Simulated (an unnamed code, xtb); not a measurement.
Zero-point energy: GFN2-xTB against PBE0 for 12 period-3 main-group species (kcal/mol; each level at its own relaxed geometries; xtb for GFN2-xTB; the unnamed code for the rest; where no basis is named, def2-TZVP; DFT functionals carry a dispersion term only where D3 is named).

```tsv
species	quantity	GFN2-xTB
SiCl(OH)3, singlet	harmonic zero-point energy	26.81
Si(Me)Cl3 (SMILES C[Si](Cl)(Cl)Cl), singlet	harmonic zero-point energy	25.94
H6S2Si2 (SMILES [SiH3]S[SiH2]S), singlet	harmonic zero-point energy	32.56
H6O2Si3 (SMILES O1[SiH2]O[SiH2][SiH2]1), singlet	harmonic zero-point energy	36.80
SiF2(CH3)2, singlet	harmonic zero-point energy	49.43
Al2(mu-H)2F4, singlet	harmonic zero-point energy	14.07
Al2H2O2, [O]1[AlH][O][AlH]1 (D2h), singlet	harmonic zero-point energy	13.09
H4Si4, [SiH3][Si]1=[Si]=[SiH]1 (Cs), singlet	harmonic zero-point energy	20.25
H4OSi3, bonds 4 H–Si, 2 O–Si, 2 Si–Si (C1), singlet	harmonic zero-point energy	22.26
Si(Me)4 (SMILES C[Si](C)(C)C), singlet	harmonic zero-point energy	92.39
tetrasilane (SMILES [SiH3][SiH2][SiH2][SiH3]), singlet	harmonic zero-point energy	49.82
Cl2H2O2Si2 (SMILES Cl[Si@H]1O[Si@H](Cl)O1), singlet	harmonic zero-point energy	18.72
```

Problem. Predict the sign and size of the difference between GFN2-xTB and PBE0 for these rows.

Solution. Over these rows GFN2-xTB lies above PBE0 in 1 and below it in 11. Mean signed difference -1.59 kcal/mol (median -1.53), mean absolute 1.60 kcal/mol. Range: -3.60 (Al2(mu-H)2F4, singlet) to +0.09 (Si(Me)4 (SMILES C[Si](C)(C)C), singlet); the mean absolute value is 4.6 % of the mean PBE0 value.

| species | quantity | GFN2-xTB | PBE | PBE0 | GFN2-xTB − PBE0 |
|---|---|---|---|---|---|
| Al2(mu-H)2F4, singlet | harmonic zero-point energy | 14.07 | 16.99 | 17.66 | -3.60 |
| tetrasilane (SMILES [SiH3][SiH2][SiH2][SiH3]), singlet | harmonic zero-point energy | 49.82 | 50.68 | 52.30 | -2.48 |
| H6O2Si3 (SMILES O1[SiH2]O[SiH2][SiH2]1), singlet | harmonic zero-point energy | 36.80 | 37.76 | 39.17 | -2.38 |
| H4Si4, [SiH3][Si]1=[Si]=[SiH]1 (Cs), singlet | harmonic zero-point energy | 20.25 | 21.44 | 22.29 | -2.05 |
| H6S2Si2 (SMILES [SiH3]S[SiH2]S), singlet | harmonic zero-point energy | 32.56 | 33.09 | 34.25 | -1.69 |
| H4OSi3, bonds 4 H–Si, 2 O–Si, 2 Si–Si (C1), singlet | harmonic zero-point energy | 22.26 | 22.98 | 23.87 | -1.61 |
| SiCl(OH)3, singlet | harmonic zero-point energy | 26.81 | 27.23 | 28.26 | -1.44 |
| Cl2H2O2Si2 (SMILES Cl[Si@H]1O[Si@H](Cl)O1), singlet | harmonic zero-point energy | 18.72 | 19.16 | 20.01 | -1.29 |
| Al2H2O2, [O]1[AlH][O][AlH]1 (D2h), singlet | harmonic zero-point energy | 13.09 | 13.75 | 14.34 | -1.25 |
| Si(Me)Cl3 (SMILES C[Si](Cl)(Cl)Cl), singlet | harmonic zero-point energy | 25.94 | 25.90 | 26.68 | -0.73 |
| SiF2(CH3)2, singlet | harmonic zero-point energy | 49.43 | 48.59 | 50.03 | -0.60 |
| Si(Me)4 (SMILES C[Si](C)(C)C), singlet | harmonic zero-point energy | 92.39 | 89.79 | 92.30 | +0.09 |

PBE0 is itself an approximate functional, so these are differences between two approximations. How the rows were picked: each rests on the lowest structure that PBE0 found for a species, here main-group singlets alone, and only if it has the bonds drawn (isomer and cluster sets apart). 87 such values of this class stand on points that pass the checks (modes over 15 cm⁻¹, clear bonding, no singlet with degenerate open orbitals and, where defined, T1 under 0.022 for singlets or 0.03 for open shells and <S²> within 0.1 of the pure value); species with a large T1 in CCSD(T) are not taken. For 44 of them GFN2-xTB reaches like points (same bonds, angles within 12°, torsions within 30°, angle sums at three-coordinate atoms within 8°) that pass too; the other 43 are left out, so the spread may be understated. These 12, one a species, are a random draw from those not tabulated elsewhere. Differences are taken before rounding.
